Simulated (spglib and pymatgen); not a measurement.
A powder of CeGa6Pd is tetragonal.

Simulated powder pattern, Cu Kα, λ = 1.54184 Å (kinematic, ideal powder, no thermal factors, no anomalous dispersion; the 18 strongest lines at most, above 1 %, up to 2θ = 90°):

| 2θ (°) | I/Imax (%) |
|---|---|
| 20.46 | 13 |
| 30.75 | 84 |
| 31.30 | 58 |
| 37.22 | 77 |
| 40.31 | 13 |
| 41.61 | 100 |
| 45.61 | 53 |
| 51.17 | 30 |
| 52.62 | 36 |
| 55.67 | 9.8 |
| 59.32 | 8.4 |
| 60.31 | 32 |
| 68.00 | 25 |
| 69.53 | 11 |
| 73.04 | 20 |
| 78.77 | 19 |
| 84.12 | 9.2 |
| 87.11 | 21 |

Question: Assign Miller indices and find the cell.

Answer: Centring P, a = b = 4.341 Å, c = 7.834 Å, α = β = γ = 90.00°. Lines: 20.46° (100), 30.75° (102), 31.30° (111), 37.22° (112), 40.31° (103), 41.61° (200), 45.61° (113), 51.17° (104), 52.62° (212), 55.67° (114), 59.32° (213), 60.31° (220), 68.00° (214), 69.53° (311), 73.04° (312), 78.77° (313), 84.12° (322), 87.11° (206). The structure behind the pattern has space group P4/mmm (No. 123); the lines alone need not fix it.

The structure is the DFT-relaxed one (GGA, GGA+U or r2SCAN) of Materials Project entry mp-580215. (spglib and pymatgen; tolerance 0.01 Å.)
